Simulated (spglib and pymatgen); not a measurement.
Sm₃CuSnS₇: one structure

```
CELL_PARAMETERS angstrom
     10.01613     0.00000     0.00000
     -5.00806     8.67422     0.00000
      0.00000     0.00000     6.16163
ATOMIC_POSITIONS crystal
  Sm 0.78363 0.64200 0.26453
  Sm 0.14163 0.78363 0.76453
  Sm 0.35800 0.14163 0.26453
  Sm 0.21637 0.35800 0.76453
  Sm 0.85837 0.21637 0.26453
  Sm 0.64200 0.85837 0.76453
  Cu 0.00000 0.00000 0.69357
  Cu 0.00000 0.00000 0.19357
  Sn 0.33333 0.66667 0.33409
  Sn 0.66667 0.33333 0.83409
  S  0.48336 0.56892 0.51022
  S  0.91444 0.48336 0.01022
  S  0.43108 0.91444 0.51022
  S  0.51664 0.43108 0.01022
  S  0.08556 0.51664 0.51022
  S  0.56892 0.08556 0.01022
  S  0.84808 0.74261 0.70916
  S  0.10547 0.84808 0.20916
  S  0.25739 0.10547 0.70916
  S  0.15192 0.25739 0.20916
  S  0.89453 0.15192 0.70916
  S  0.74261 0.89453 0.20916
  S  0.33333 0.66667 0.94692
  S  0.66667 0.33333 0.44692
```

Give it as an XYZ file.


```xyz
24
Lattice="10.0161 0.0000 0.0000 -5.0081 8.6742 0.0000 0.0000 0.0000 6.1616" Properties=species:S:1:pos:R:3 pbc="T T T"
Sm     4.6338     5.5689     1.6299
Sm    -2.5059     6.7974     4.7108
Sm     2.8765     1.2285     1.6299
Sm     0.3743     3.1054     4.7108
Sm     7.5140     1.8768     1.6299
Sm     2.1316     7.4457     4.7108
Cu     0.0000     0.0000     4.2735
Cu     0.0000     0.0000     1.1927
Sn     0.0000     5.7828     2.0585
Sn     5.0081     2.8914     5.1394
S      1.9922     4.9349     3.1438
S      6.7385     4.1928     0.0630
S     -0.2618     7.9321     3.1438
S      3.0159     3.7393     0.0630
S     -1.7304     4.4815     3.1438
S      5.2699     0.7422     0.0630
S      4.7754     6.4416     4.3696
S     -3.1908     7.3564     1.2888
S      2.0499     0.9149     4.3696
S      0.2326     2.2327     1.2888
S      8.1989     1.3178     4.3696
S      2.9582     7.7594     1.2888
S      0.0000     5.7828     5.8346
S      5.0081     2.8914     2.7538
```

Coordinates from mp-558042 of the Materials Project (computed, not measured). Worked out with spglib and pymatgen to 0.01 Å.
